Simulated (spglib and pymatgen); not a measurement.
CaGa3Co2 in Cmcm

Space group Cmcm (No. 63); a = 9.8708 Å, b = 7.6549 Å, c = 5.2848 Å, α = β = γ = 90.00°

| atom | site | symmetry | x | y | z |
|---|---|---|---|---|---|
| Ca | 4c | m2m | 0.0000 | 0.3385 | 0.2500 |
| Ga | 4c | m2m | 0.0000 | 0.0543 | 0.7500 |
| Ga | 8g | ..m | 0.3054 | 0.2196 | 0.2500 |
| Co | 8e | 2.. | 0.2012 | 0.0000 | 0.0000 |

In the conventional cell, repeated periodically, the Ca atom at (0.0000, 0.3385, 0.2500) of the first cell is removed; no atom relaxes.

**Question.** Which space group has the crystal after this change?

**Answer.** Orthorhombic, point group mm2 (order 4, from 8), Pearson symbol oP23. Geometry alone; nothing is said of energy. Sites in one of the equivalent settings:

Space group Pmm2 (No. 25); a = 5.2848 Å, b = 9.8708 Å, c = 7.6549 Å, α = β = γ = 90.00°

| atom | site | symmetry | x | y | z |
|---|---|---|---|---|---|
| Ca | 1b | mm2 | 0.0000 | 0.5000 | 0.1615 |
| Ca | 1d | mm2 | 0.5000 | 0.5000 | 0.8385 |
| Ga | 1b | mm2 | 0.0000 | 0.5000 | 0.5543 |
| Ga | 1d | mm2 | 0.5000 | 0.5000 | 0.4457 |
| Ga | 2g | m.. | 0.0000 | 0.3054 | 0.7804 |
| Ga | 2h | m.. | 0.5000 | 0.3054 | 0.2196 |
| Co | 4i | 1 | 0.2500 | 0.2012 | 0.0000 |
| Ca | 1a | mm2 | 0.0000 | 0.0000 | 0.6615 |
| Ga | 1a | mm2 | 0.0000 | 0.0000 | 0.0543 |
| Ga | 1c | mm2 | 0.5000 | 0.0000 | 0.9457 |
| Ga | 2g | m.. | 0.0000 | 0.1946 | 0.2804 |
| Ga | 2h | m.. | 0.5000 | 0.1946 | 0.7196 |
| Co | 4i | 1 | 0.2500 | 0.2988 | 0.5000 |

The structure is the DFT-relaxed one (GGA, GGA+U or r2SCAN) of Materials Project entry mp-1101789. Worked out with spglib and pymatgen to 0.01 Å.
